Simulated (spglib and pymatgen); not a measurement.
```cif
data_HgY
_chemical_formula_sum 'Y1 Hg1'
_space_group_name_H-M_alt 'Pm-3m'
_space_group_IT_number 221
_space_group_name_Hall '-P 4 2 3'
_cell_length_a 3.70624
_cell_length_b 3.70624
_cell_length_c 3.70624
_cell_angle_alpha 90.000
_cell_angle_beta 90.000
_cell_angle_gamma 90.000
loop_
_atom_site_label
_atom_site_type_symbol
_atom_site_symmetry_multiplicity
_atom_site_Wyckoff_symbol
_atom_site_fract_x
_atom_site_fract_y
_atom_site_fract_z
_atom_site_occupancy
Y1 Y 1 b 0.50000 0.50000 0.50000 1
Hg1 Hg 1 a 0.00000 0.00000 0.00000 1
```

How many optical modes are there at Γ, of which symmetry, and which show in IR and Raman spectra?

Point group m-3m, 2 atoms in the primitive cell, 6 modes. Γ = 2T1u. Acoustic: T1u. IR active: T1u. Raman active: none. Silent: none. (Labels as in phonopy's character tables, standard setting.)

Structure: Materials Project mp-2399, relaxed with DFT. Worked out with spglib and pymatgen to 0.01 Å.
